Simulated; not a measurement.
## trans-(CH=CH)2 chain with thiolate ends, between Al atomic chains

Aim: how well does this molecule conduct, and through which levels?

Program: an electronic-structure code. Level of theory: DFT PBE, plane waves, PAW; relaxation of a junction, electrodes held but for their tips, in the first sound run; inputs show where later runs differ. Results are calculated unless marked as measured.

**1. Set-up**

The cell holds 22 atoms: 12 Al, 2 S, 4 C and 4 H. Its edges and angles: a = 9.580 Å, b = 7.000 Å, c = 36.120 Å, α = 90.0°, β = 90.0°, γ = 90.0°. Electrodes: Al atomic chain; the apex atoms were set 9.610 Å apart; the free molecule is S/C=C/C=C/S. Regions: lower lead, 6 atoms (6 Al); bridge, 10 atoms (2 S, 4 C and 4 H); upper lead, 6 atoms (6 Al). Vacuum lies along a and b. The structure is stacked along c, and the current runs across the ab planes.

**2. Relaxing the junction**

The bridge and the electrodes' tips relax, while 8 atoms stay at the lead's spacing, so that the ends still repeat as a lead. A lower cutoff serves here, since only the geometry is wanted.

input.yaml

```yaml
crystal:
  lattice:
    - [9.58, 0.0, 0.0]
    - [0.0, 7.0, 0.0]
    - [0.0, 0.0, 36.1199265334]
  atoms:
    - { symbol: Al, position: [0.499999905, 0.500000482, 0.0] }
    - { symbol: Al, position: [0.499999905, 0.500000482, 0.066722173] }
    - { symbol: Al, position: [0.499999905, 0.500000482, 0.133444347] }
    - { symbol: Al, position: [0.499999905, 0.500000482, 0.20016652] }
    - { symbol: Al, position: [0.499999905, 0.500000482, 0.266888693] }
    - { symbol: Al, position: [0.499999905, 0.500000482, 0.333610867] }
    - { symbol: S, position: [0.360452434, 0.500001045, 0.381316188] }
    - { symbol: C, position: [0.485101989, 0.500000855, 0.415949429] }
    - { symbol: C, position: [0.449218589, 0.500000342, 0.451807977] }
    - { symbol: C, position: [0.55078146, 0.50000013, 0.481469911] }
    - { symbol: C, position: [0.514898107, 0.499999355, 0.517328451] }
    - { symbol: S, position: [0.639547623, 0.499998957, 0.551961689] }
    - { symbol: H, position: [0.593976682, 0.500001398, 0.407563776] }
    - { symbol: H, position: [0.339432329, 0.500000056, 0.459607446] }
    - { symbol: H, position: [0.660567671, 0.50000044, 0.473670439] }
    - { symbol: H, position: [0.406023467, 0.499998602, 0.5257141] }
    - { symbol: Al, position: [0.499999905, 0.500000482, 0.59966696] }
    - { symbol: Al, position: [0.499999905, 0.500000482, 0.666389133] }
    - { symbol: Al, position: [0.499999905, 0.500000482, 0.733111307] }
    - { symbol: Al, position: [0.499999905, 0.500000482, 0.79983348] }
    - { symbol: Al, position: [0.499999905, 0.500000482, 0.866555653] }
    - { symbol: Al, position: [0.499999905, 0.500000482, 0.933277827] }
kpoints:
  mp_grid: { grid: [1, 1, 1] }
scf:
  occupations: { method: fermi_dirac, width: 0.1 }
hamiltonian:
  xc: pbe
relax:
  constraints: [{ sites: [0, 1, 2, 3, 18, 19, 20, 21] }]
  f_tol: 0.07
  max_steps: 30
basis:
  ecutwfc: "340 eV"
```

Launch:

```bash
dft run input.yaml --threads 8 --pin off --max-ram 16384MiB --backend cpu --events-out ev --progress --plain --runs-dir out
```

Numbers of over 12 decimals in the logs are rounded to 6 here.

The log of the run:

```text
Warning: the atoms were moved onto the symmetric positions of the space group found under crystal.symmetry.tolerance 1.0e-5 (fractional; no operation is sought that the atoms, as they stand in a round, miss by more than twice it, and no atom is moved by as much as it), and the run uses the moved positions. Before a round's move an operation carried an atom to 2.40e-5 Å from where it should land, the largest such dist [...]
Warning: basis.ecutwfc = 340 eV is below the records' recommended 420 eV, and the density's cutoff is lower with it unless basis.ecutrho_ratio is high enough to keep the records' density cutoff: compare with a run at a higher cutoff
Engine: dft, aarch64-unknown-linux-gnu
Pseudopotentials: kind: paw
Pseudopotential: Al, paw, valence charge 3, recommended cutoff 420 eV (normal), Al.paw
Pseudopotential: S, paw, valence charge 6, recommended cutoff 420 eV (normal), S.paw
Pseudopotential: C, paw, valence charge 4, recommended cutoff 420 eV (normal), C.paw
Pseudopotential: H, paw, valence charge 1, recommended cutoff 420 eV (normal), H.paw
Functional definition: PBE
  parameter kappa = 0.804
  parameter beta = 0.066725
  exchange = pbe_x(kappa = kappa, mu = beta*pi^2/3)
  correlation = pbe_c(beta = beta)
Crystal: 22 atoms, lattice volume = 2422.202 Å³
Basis set: ecut = 340 eV, 34501 PW (Γ), exchange–correlation on 120×90×450 points (8 copies of the dense FFT grid, shifted against one another)
Bands: 56, of which v1, the nominal top of the filled ones, is band 34 counted from 1 (33 counted from 0)
Symmetry: 4 space group operations
Space group: P2/m (ITA 10), of the structure as read, at distance tolerance 1.3e-4 Å
k-points: 1
Non-local potential: Al, projectors of the file, l = 0: 2, l = 1: 2, l = 2: 1
Non-local potential: S, projectors of the file, l = 0: 2, l = 1: 2, l = 2: 2
Non-local potential: C, projectors of the file, l = 0: 2, l = 1: 2, l = 2: 1
Non-local potential: H, projectors of the file, l = 0: 2, l = 1: 1
PAW form: soft (Blöchl's): semilocal exchange-correlation on the pseudo side does not see the compensation charge
PAW one-centre angular grid: Al, 110 points (default); XC on 64 Gauss nodes
PAW one-centre angular grid: S, 110 points (default); XC on 64 Gauss nodes
PAW one-centre angular grid: C, 110 points (default); XC on 64 Gauss nodes
PAW one-centre angular grid: H, 110 points (default); XC on 64 Gauss nodes
Initial density: superposition of atomic densities (neutral atoms: chi_scale 0, normalization atom), corrected by the library's trained network
Initial wavefunctions: pseudopotential atomic-orbital guess
Functional: x = pbe(κ = 0.804, μ = 0.219515), c = pbe(β = 0.066725)
SCF iter   1: F=—  HF=-9298.105055 eV  |F-HF|=—  |Δ(HF+E_count)|=         —  Δρ=2.87e-3  dr2=9.12e-1  ethr=1.77e-3  ⟨swp⟩=19.0  Hψ=461  notcnv=0
preconditioner: auto → LDOS  [metal: Δε(μ)=0.192 eV  Ē_g=5.412 eV  σ=0.100 eV  W_gap=0.38  n_scr=134 (ndim 8)  ℏωp=5.6 eV  f_vac=0.583  D(μ)=18.57/eV (n_scr^D=72)  β→1.0]
SCF iter   2: F=—  HF=-9298.024310 eV  |F-HF|=—  |Δ(HF+E_count)|=   8.07e-2  Δρ=1.27e-3  dr2=1.67e-1  ethr=1.34e-3  ⟨swp⟩=4.0  Hψ=111  notcnv=0  defer=1
SCF iter   3: F=—  HF=-9298.029578 eV  |F-HF|=—  |Δ(HF+E_count)|=   5.27e-3  Δρ=8.73e-4  dr2=4.00e-2  ethr=2.46e-4  ⟨swp⟩=2.0  Hψ=109  notcnv=0  defer=1
SCF iter   4: F=—  HF=-9298.026781 eV  |F-HF|=—  |Δ(HF+E_count)|=   2.80e-3  Δρ=4.47e-4  dr2=1.16e-2  ethr=5.89e-5  ⟨swp⟩=2.0  Hψ=84  notcnv=0  defer=1
SCF iter   5: F=—  HF=-9298.025816 eV  |F-HF|=—  |Δ(HF+E_count)|=   9.64e-4  Δρ=1.73e-4  dr2=3.91e-3  ethr=1.70e-5  ⟨swp⟩=2.0  Hψ=90  notcnv=0  defer=1
SCF iter   6: F=—  HF=-9298.025718 eV  |F-HF|=—  |Δ(HF+E_count)|=   9.82e-5  Δρ=6.10e-5  dr2=4.34e-4  ethr=5.75e-6  ⟨swp⟩=1.0  Hψ=55  notcnv=0  defer=1
SCF iter   7: F=-9298.025722 eV  HF=-9298.025737 eV  |F-HF|=1.50e-5  |Δ(HF+E_count)|=   1.90e-5  Δρ=2.14e-5  dr2=3.07e-5  ethr=1.47e-7  ⟨swp⟩=3.0  Hψ=213  notcnv=0
SCF 1 converged in 7 iterations: F = -9298.025722 eV  dr2 = 3.07e-5
  greatest PAW one-centre occupation: 0.863 electrons in one spin orbital (limit 2), on the S atom at site 11 (counted from 0), in its partial waves of l = 0
relax step   1: F+E_penalty+E_count = -9298.02572215 eV  Δ(F+E_penalty+E_count) = +0.000e0 eV  max|allowed force component| = 9.525e-1 eV/Å  Δτ_max = 0.0000 Å  (7 SCF iters, dr2 threshold 1.00e-4 eV, accepted)
Initial density: handed on by an earlier stage of this run
Initial wavefunctions: those handed on with the density
iter 1 solved again at ethr=3.74e-4 eV; its pass at ethr=3.10e-3 eV (dr2=2.54e-1 eV) is discarded
SCF iter   1: F=—  HF=-9298.321016 eV  |F-HF|=—  |Δ(HF+E_count)|=         —  Δρ=1.42e-3  dr2=3.26e-1  ethr=3.74e-4  ⟨swp⟩=3.0  Hψ=206  notcnv=0  defer=1
eigensolver tolerance schedule calibrated: the retry pair's looser diagonalisation under-reported the residual by θ = 0.22 (0.24/decade); ethr = c·dr2/N_el runs at the constant in force after the calibration composes with the one it found (an armed cap, an earlier calibration), c = 1.7e-2
preconditioner: auto → LDOS  [metal: Δε(μ)=0.179 eV  Ē_g=5.454 eV  σ=0.100 eV  W_gap=0.36  n_scr=134 (ndim 8)  ℏωp=5.6 eV  f_vac=0.584  D(μ)=19.39/eV (n_scr^D=72)  β→1.0]
SCF iter   2: F=—  HF=-9298.305189 eV  |F-HF|=—  |Δ(HF+E_count)|=   1.58e-2  Δρ=6.27e-4  dr2=2.22e-2  ethr=8.32e-5  ⟨swp⟩=2.0  Hψ=87  notcnv=0  defer=1
SCF iter   3: F=—  HF=-9298.306308 eV  |F-HF|=—  |Δ(HF+E_count)|=   1.12e-3  Δρ=3.71e-4  dr2=9.88e-3  ethr=5.66e-6  ⟨swp⟩=3.0  Hψ=108  notcnv=0  defer=1
SCF iter   4: F=—  HF=-9298.304996 eV  |F-HF|=—  |Δ(HF+E_count)|=   1.31e-3  Δρ=1.43e-4  dr2=2.15e-3  ethr=2.52e-6  ⟨swp⟩=2.0  Hψ=89  notcnv=0  defer=1
SCF iter   5: F=—  HF=-9298.304943 eV  |F-HF|=—  |Δ(HF+E_count)|=   5.21e-5  Δρ=8.56e-5  dr2=4.71e-4  ethr=5.48e-7  ⟨swp⟩=2.0  Hψ=84  notcnv=0  defer=1
SCF iter   6: F=—  HF=-9298.304891 eV  |F-HF|=—  |Δ(HF+E_count)|=   5.27e-5  Δρ=3.11e-5  dr2=8.09e-5  ethr=1.20e-7  ⟨swp⟩=2.0  Hψ=91  notcnv=0  defer=1
SCF iter   7: F=-9298.304874 eV  HF=-9298.304887 eV  |F-HF|=1.28e-5  |Δ(HF+E_count)|=   3.86e-6  Δρ=1.80e-5  dr2=1.94e-5  ethr=1.45e-8  ⟨swp⟩=5.0  Hψ=180  notcnv=0
SCF 2 converged in 7 iterations: F = -9298.304874 eV  dr2 = 1.94e-5
relax step   2: F+E_penalty+E_count = -9298.30487405 eV  Δ(F+E_penalty+E_count) = -2.792e-1 eV  max|allowed force component| = 6.017e-1 eV/Å  Δτ_max = 0.1949 Å  (7 SCF iters, dr2 threshold 5.67e-5 eV, accepted)
iter 1 solved again at ethr=4.64e-4 eV; its pass at ethr=3.10e-3 eV (dr2=3.15e-1 eV) is discarded
SCF iter   1: F=—  HF=-9298.627006 eV  |F-HF|=—  |Δ(HF+E_count)|=         —  Δρ=1.47e-3  dr2=3.06e-1  ethr=4.64e-4  ⟨swp⟩=1.0  Hψ=204  notcnv=0  defer=1
preconditioner: auto → LDOS  [metal: Δε(μ)=0.112 eV  Ē_g=5.464 eV  σ=0.100 eV  W_gap=0.27  n_scr=134 (ndim 8)  ℏωp=5.6 eV  f_vac=0.584  D(μ)=18.14/eV (n_scr^D=64)  β→1.0]
SCF iter   2: F=—  HF=-9298.605937 eV  |F-HF|=—  |Δ(HF+E_count)|=   2.11e-2  Δρ=6.72e-4  dr2=3.13e-2  ethr=4.50e-4  ⟨swp⟩=2.0  Hψ=57  notcnv=0  defer=1
SCF iter   3: F=—  HF=-9298.604603 eV  |F-HF|=—  |Δ(HF+E_count)|=   1.33e-3  Δρ=2.89e-4  dr2=7.60e-3  ethr=4.60e-5  ⟨swp⟩=2.0  Hψ=104  notcnv=0  defer=1
SCF iter   4: F=—  HF=-9298.605976 eV  |F-HF|=—  |Δ(HF+E_count)|=   1.37e-3  Δρ=1.49e-4  dr2=1.84e-3  ethr=1.12e-5  ⟨swp⟩=2.0  Hψ=81  notcnv=0  defer=1
SCF iter   5: F=—  HF=-9298.605916 eV  |F-HF|=—  |Δ(HF+E_count)|=   6.00e-5  Δρ=8.06e-5  dr2=3.53e-4  ethr=2.70e-6  ⟨swp⟩=2.0  Hψ=83  notcnv=0  defer=1
SCF iter   6: F=—  HF=-9298.605905 eV  |F-HF|=—  |Δ(HF+E_count)|=   1.15e-5  Δρ=3.68e-5  dr2=9.26e-5  ethr=5.19e-7  ⟨swp⟩=2.0  Hψ=83  notcnv=0  defer=1
SCF iter   7: F=-9298.605891 eV  HF=-9298.605897 eV  |F-HF|=6.35e-6  |Δ(HF+E_count)|=   7.50e-6  Δρ=1.25e-5  dr2=1.25e-5  ethr=3.33e-8  ⟨swp⟩=4.0  Hψ=217  notcnv=0
SCF 3 converged in 7 iterations: F = -9298.605891 eV  dr2 = 1.25e-5
  greatest PAW one-centre occupation: 0.862 electrons in one spin orbital (limit 2), on the S atom at site 11 (counted from 0), in its partial waves of l = 0
relax step   3: F+E_penalty+E_count = -9298.60589097 eV  Δ(F+E_penalty+E_count) = -3.010e-1 eV  max|allowed force component| = 6.549e-1 eV/Å  Δτ_max = 0.1959 Å  (7 SCF iters, dr2 threshold 2.26e-5 eV, accepted)
[...]
relax step   4: F+E_penalty+E_count = -9298.89344417 eV  Δ(F+E_penalty+E_count) = -2.876e-1 eV  max|allowed force component| = 5.890e-1 eV/Å  Δτ_max = 0.1940 Å  (6 SCF iters, dr2 threshold 1.00e-4 eV, accepted)
[...]
relax step   5: F+E_penalty+E_count = -9299.11895745 eV  Δ(F+E_penalty+E_count) = -2.255e-1 eV  max|allowed force component| = 3.572e-1 eV/Å  Δτ_max = 0.1950 Å  (6 SCF iters, dr2 threshold 1.00e-4 eV, accepted)
[...]
relax step   6: F+E_penalty+E_count = -9299.23086258 eV  Δ(F+E_penalty+E_count) = -1.119e-1 eV  max|allowed force component| = 1.421e-1 eV/Å  Δτ_max = 0.1982 Å  (6 SCF iters, dr2 threshold 4.69e-5 eV, accepted)
[...]
relax step   7: F+E_penalty+E_count = -9299.29046394 eV  Δ(F+E_penalty+E_count) = -5.960e-2 eV  max|allowed force component| = 1.662e-1 eV/Å  Δτ_max = 0.1969 Å  (10 SCF iters, accepted)
[...]
relax step   8: F+E_penalty+E_count = -9299.30850803 eV  Δ(F+E_penalty+E_count) = -1.804e-2 eV  max|allowed force component| = 1.048e-1 eV/Å  Δτ_max = 0.1338 Å  (10 SCF iters, accepted)
[...]
relax step   9: F+E_penalty+E_count = -9299.21226808 eV  Δ(F+E_penalty+E_count) = +9.624e-2 eV  max|allowed force component| = 1.407e0 eV/Å  Δτ_max = 0.0671 Å  (9 SCF iters, rejected (line search))
SCF iter   1: F=—  HF=-9299.331966 eV  |F-HF|=—  |Δ(HF+E_count)|=         —  Δρ=2.27e-3  dr2=8.22e-2  ethr=1.03e-3  ⟨swp⟩=2.0  Hψ=128  notcnv=0  defer=1
preconditioner: auto → LDOS  [metal: Δε(μ)=0.189 eV  Ē_g=5.364 eV  σ=0.100 eV  W_gap=0.44  n_scr=134 (ndim 8)  ℏωp=5.6 eV  f_vac=0.580  D(μ)=16.91/eV (n_scr^D=52)  β→1.0]
SCF iter   2: F=—  HF=-9299.331529 eV  |F-HF|=—  |Δ(HF+E_count)|=   4.37e-4  Δρ=1.31e-3  dr2=7.32e-2  ethr=1.21e-4  ⟨swp⟩=3.0  Hψ=114  notcnv=0  defer=1
SCF iter   3: F=—  HF=-9299.311486 eV  |F-HF|=—  |Δ(HF+E_count)|=   2.00e-2  Δρ=2.95e-4  dr2=3.97e-3  ethr=1.08e-4  ⟨swp⟩=2.0  Hψ=102  notcnv=0  defer=1
SCF iter   4: F=—  HF=-9299.310597 eV  |F-HF|=—  |Δ(HF+E_count)|=   8.89e-4  Δρ=6.47e-5  dr2=9.76e-5  ethr=5.83e-6  ⟨swp⟩=2.0  Hψ=79  notcnv=0  defer=1
SCF iter   5: F=—  HF=-9299.311855 eV  |F-HF|=—  |Δ(HF+E_count)|=   1.26e-3  Δρ=2.07e-5  dr2=1.59e-5  ethr=1.44e-7  ⟨swp⟩=2.0  Hψ=86  notcnv=0  defer=1
SCF iter   6: F=—  HF=-9299.311853 eV  |F-HF|=—  |Δ(HF+E_count)|=   1.65e-6  Δρ=7.72e-6  dr2=3.32e-6  ethr=2.34e-8  ⟨swp⟩=2.0  Hψ=83  notcnv=0  defer=1
SCF iter   7: F=—  HF=-9299.311853 eV  |F-HF|=—  |Δ(HF+E_count)|=   3.26e-9  Δρ=3.15e-6  dr2=7.19e-7  ethr=4.88e-9  ⟨swp⟩=2.0  Hψ=56  notcnv=0  defer=1
SCF iter   8: F=-9299.311853 eV  HF=-9299.311853 eV  |F-HF|=1.87e-8  |Δ(HF+E_count)|=   4.73e-8  Δρ=1.06e-6  dr2=5.89e-8  ethr=1.47e-10  ⟨swp⟩=3.0  Hψ=215  notcnv=0
SCF 10 converged in 8 iterations: F = -9299.311853 eV  dr2 = 5.89e-8
relax step  10: F+E_penalty+E_count = -9299.31185348 eV  Δ(F+E_penalty+E_count) = -3.345e-3 eV  max|allowed force component| = 2.026e-2 eV/Å  Δτ_max = 0.0327 Å  (8 SCF iters, accepted)
SCF converged after 8 iterations
Free energy (F): -9299.311853 eV
Harris-Foulkes:  -9299.311853 eV  (|F-HF|=1.87e-8)
Internal energy: -9298.767049 eV  (E = F + TS)
E sigma→0 (E₀):  -9299.039451 eV
Entropy (-TS):   -0.544804 eV (-24.764 meV/atom)
Fermi energy:    -2.661209 eV
--- Per-component energies (eV) ---
  E_band       = -535.912159
  E_kinetic    = 853.836076
  E_local      = -6907.166494  (includes V_loc(G=0)·N_el)
  E_nonlocal   = 308.601266
  E_hartree    = 3023.154700
  E_xc         = -860.682628
  E_vxc        = -753.530561  (∫ρ·V_xc dr)
  E_paw        = -7208.282496  (= ΣΔE_a)
  E_vpaw       = -83.956919  (= ΣTr[D̂ρ^β])
  E_aug_tail   = -0.008322  (compensation charges beyond the density's cutoff)
  E_ewald      = 1491.780848
  E_smearing   = -0.544804  (= −TS)
  E_closure    = 0.000000  (closes the sum)
  Σ components = -9299.311853   (vs F -9299.311853, Δ=0.00e0)
--- Forces (eV/Å), atoms counted from 1 ---
  atom   1  Al    -0.03338782     0.00000000    -0.01600278
  atom   2  Al     0.08034539     0.00000000    -0.01893525
  atom   3  Al    -0.10619517     0.00000000    -0.28601386
  atom   4  Al     0.05520099     0.00000000     0.69854002
  atom   5  Al     0.00228236     0.00000000    -0.02026255
  atom   6  Al    -0.00501480     0.00000000     0.01271237
  atom   7  S     -0.00751023     0.00000000     0.00829333
  atom   8  C      0.00936630     0.00000000     0.00034658
  atom   9  C      0.01108100     0.00000000     0.00655648
  atom  10  C     -0.01108100     0.00000000    -0.00655648
  atom  11  C     -0.00936630     0.00000000    -0.00034658
  atom  12  S      0.00751023     0.00000000    -0.00829333
  atom  13  H     -0.00756714     0.00000000    -0.01627203
  atom  14  H     -0.00207730     0.00000000    -0.01445878
  atom  15  H      0.00207730     0.00000000     0.01445878
  atom  16  H      0.00756714     0.00000000     0.01627203
  atom  17  Al     0.00501480     0.00000000    -0.01271237
  atom  18  Al    -0.00228236     0.00000000     0.02026255
  atom  19  Al    -0.05520099     0.00000000    -0.69854002
  atom  20  Al     0.10619517     0.00000000     0.28601386
  atom  21  Al    -0.08034539     0.00000000     0.01893525
  atom  22  Al     0.03338782     0.00000000     0.01600278
  max |Σ_I F_I| component: 1.35e-16 eV/Å
--- Relaxed structure (10 steps of the walk, 9 accepted, 0 SCFs on fresh bases) ---
  F+E_penalty+E_count = -9299.31185348 eV   max|allowed force component| = 2.026e-2 eV/Å
  atoms:
    - { symbol: Al, position: [0.5, 0.5, 1.2227272748592406e-8] }
    - { symbol: Al, position: [0.5, 0.5, 0.066722] }
    - { symbol: Al, position: [0.5, 0.5, 0.133444] }
    - { symbol: Al, position: [0.5, 0.5, 0.200167] }
    - { symbol: Al, position: [0.367194, 0.5, 0.262451] }
    - { symbol: Al, position: [0.506157, 0.5, 0.325191] }
    - { symbol: S, position: [0.381005, 0.5, 0.377779] }
    - { symbol: C, position: [0.497860, 0.5, 0.415227] }
    - { symbol: C, position: [0.453578, 0.5, 0.450988] }
    - { symbol: C, position: [0.546422, 0.5, 0.482289] }
    - { symbol: C, position: [0.502140, 0.5, 0.518051] }
    - { symbol: S, position: [0.618995, 0.5, 0.555499] }
    - { symbol: H, position: [0.609756, 0.5, 0.409093] }
    - { symbol: H, position: [0.341228, 0.5, 0.456669] }
    - { symbol: H, position: [0.658772, 0.5, 0.476609] }
    - { symbol: H, position: [0.390244, 0.5, 0.524185] }
    - { symbol: Al, position: [0.493843, 0.5, 0.608086] }
    - { symbol: Al, position: [0.632806, 0.5, 0.670827] }
    - { symbol: Al, position: [0.5, 0.5, 0.733111] }
    - { symbol: Al, position: [0.5, 0.5, 0.799833] }
    - { symbol: Al, position: [0.5, 0.5, 0.866556] }
    - { symbol: Al, position: [0.5, 0.5, 0.933278] }
```

The job ended after 16 s (8 threads of Arm Neoverse V2, shared host; peak memory 1.1 GiB; 1.7 min of CPU time).

The steps of the relaxation:

```tsv
step	energy less that of the first step (eV)	largest force component (eV/Å)
1	0.0000	0.9525
2	-0.2792	0.6017
3	-0.5802	0.6549
4	-0.8677	0.5890
5	-1.0932	0.3572
6	-1.2051	0.1421
7	-1.2647	0.1662
8	-1.2828	0.1048
9	-1.1865	1.4070
10	-1.2861	0.0203
```

Relaxation step 9 was tried and not accepted.

The run keeps the 4 symmetry operations that it works with, so distortions that break them were not tested.

The atoms that moved most (Å):

```tsv
atom	dx	dy	dz	length
Al18	1.272	0.000	0.160	1.282
Al5	-1.272	0.000	-0.160	1.282
Al17	-0.059	0.000	0.304	0.310
Al6	0.059	0.000	-0.304	0.310
S7	0.197	0.000	-0.128	0.235
S12	-0.197	0.000	0.128	0.235
H16	-0.151	0.000	-0.055	0.161
H13	0.151	0.000	0.055	0.161
```

Numbers from this step:

* energy at zero smearing: -9299.0395 eV

The largest force component on a free atom ends at 0.020 eV/Å, under the limit of 0.07. The apex atoms end 10.22 Å apart, and their nearest bridge atoms lie at 2.25 Å (Al–S) and 2.25 Å (Al–S).

(Continued in part 2 of 3.)

[Logs are printed without paths, hosts, clocks, repeated set-up lines and the standing remarks that a program may print on its own settings, such as how far it seeks lower states.]

[Hosts, paths, dates, database ids (printed as entryN), source tags and the programs' standing remarks are cut or masked in the printed files.]
